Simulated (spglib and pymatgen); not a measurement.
## RbNbAsClO$_{5}$ in P4/nmm

Space group P4/nmm, origin choice 1 (No. 129); a = b = 6.7844 Å, c = 7.8862 Å, α = β = γ = 90.00°

```json
[
 {"atom": "Rb", "site": "2b", "symmetry": "-4m2", "x": "0.5000", "y": "0.5000", "z": "0.5000"},
 {"atom": "Nb", "site": "2c", "symmetry": "4mm", "x": "0.0000", "y": "0.5000", "z": "0.1010"},
 {"atom": "As", "site": "2a", "symmetry": "-4m2", "x": "0.0000", "y": "0.0000", "z": "0.0000"},
 {"atom": "Cl", "site": "2c", "symmetry": "4mm", "x": "0.0000", "y": "0.5000", "z": "0.4429"},
 {"atom": "O", "site": "8i", "symmetry": ".m.", "x": "0.0000", "y": "0.1977", "z": "0.1363"},
 {"atom": "O", "site": "2c", "symmetry": "4mm", "x": "0.5000", "y": "0.0000", "z": "0.1202"}
]
```

Q: Do the factor-group analysis of the Γ-point phonons.

A: Point group 4/mmm, 18 atoms in the primitive cell, 54 modes. Γ = 5A1g + A2g + 4B1g + B2g + 8Eg + A1u + 7A2u + B1u + 2B2u + 8Eu. Acoustic: A2u + Eu. IR active: 6A2u + 7Eu. Raman active: 5A1g + 4B1g + B2g + 8Eg. Silent: A2g + A1u + B1u + 2B2u. (Labels as in phonopy's character tables, standard setting.)

Structure: Materials Project mp-556645, relaxed with DFT. By spglib and pymatgen, symprec 0.01 Å.
